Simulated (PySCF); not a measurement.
C₄H₉FO. Atoms are numbered in the order given.

```xyz
15

C     -2.3482     0.2146     0.2959
C     -0.9872     0.4943    -0.3356
C      0.1298    -0.3341     0.2700
F     -0.1182    -1.6849     0.0504
C      1.5058    -0.0225    -0.3139
O      1.8919     1.3109    -0.0749
H     -2.6050    -0.8515     0.2008
H     -3.1422     0.8033    -0.1884
H     -2.3490     0.4668     1.3694
H     -1.0152     0.2832    -1.4188
H     -0.7030     1.5534    -0.2276
H      0.1560    -0.1851     1.3684
H      2.2340    -0.7539     0.0853
H      1.4677    -0.1594    -1.4064
H      2.0846     1.4063     0.8647
```
Charge 0, spin multiplicity 1.

Geometry: ωB97X-D3(BJ)/def2-SVP. The values are those of a single conformer.

Calculation: TDDFT-PBE/def2-SVPD (PySCF).

Vertical excitations. The molecule is in vacuum.

Question: List the lowest excited states. (The exact figures need the calculation; the answer reports its results.)

Answer: 
```csv
state,energy (eV),λ (nm),f,main pairs
S1,6.22,199,0.006,HOMO→LUMO 100 %
S2,6.82,182,0.002,HOMO→LUMO+1 100 %
S3,7.23,172,0.002,HOMO→LUMO+2 88 %
S4,7.25,171,0.024,HOMO−1→LUMO 88 %
S5,7.39,168,0.038,HOMO→LUMO+3 99 %
S6,7.68,161,0.002,HOMO−2→LUMO 99 %
S7,7.90,157,0.006,HOMO−1→LUMO+1 99 %
S8,7.92,157,0.001,HOMO−3→LUMO 99 %
S9,8.02,155,0.006,HOMO→LUMO+4 99 %
S10,8.29,150,0.002,"HOMO→LUMO+5 75 %, HOMO−2→LUMO+1 23 %"
T1,5.97,208,0,HOMO→LUMO 99 %
T2,6.73,184,0,HOMO→LUMO+1 99 %
T3,7.08,175,0,HOMO−1→LUMO 97 %
T4,7.17,173,0,HOMO→LUMO+2 99 %
```
Triplets are in the Tamm–Dancoff approximation, which puts them higher than full response would, so one can lie above its singlet here.
